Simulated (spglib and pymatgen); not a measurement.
# MgAlSi in Pnma

Space group Pnma (No. 62); a = 6.6684 Å, b = 3.9733 Å, c = 8.1204 Å, α = β = γ = 90.00°

| atom | site | symmetry | x | y | z |
|---|---|---|---|---|---|
| Mg | 4c | .m. | 0.0362 | 0.2500 | 0.6716 |
| Al | 4c | .m. | 0.1408 | 0.2500 | 0.0703 |
| Si | 4c | .m. | 0.2609 | 0.2500 | 0.3786 |

Q: How many optical modes are there at Γ, of which symmetry, and which show in IR and Raman spectra?

A: Point group mmm, 12 atoms in the primitive cell, 36 modes. Γ = 6Ag + 3B1g + 6B2g + 3B3g + 3Au + 6B1u + 3B2u + 6B3u. Acoustic: B1u + B2u + B3u. IR active: 5B1u + 2B2u + 5B3u. Raman active: 6Ag + 3B1g + 6B2g + 3B3g. Silent: 3Au. (Labels as in phonopy's character tables, standard setting.)

Structure: Materials Project mp-4499, relaxed with DFT. Worked out with spglib and pymatgen to 0.01 Å.
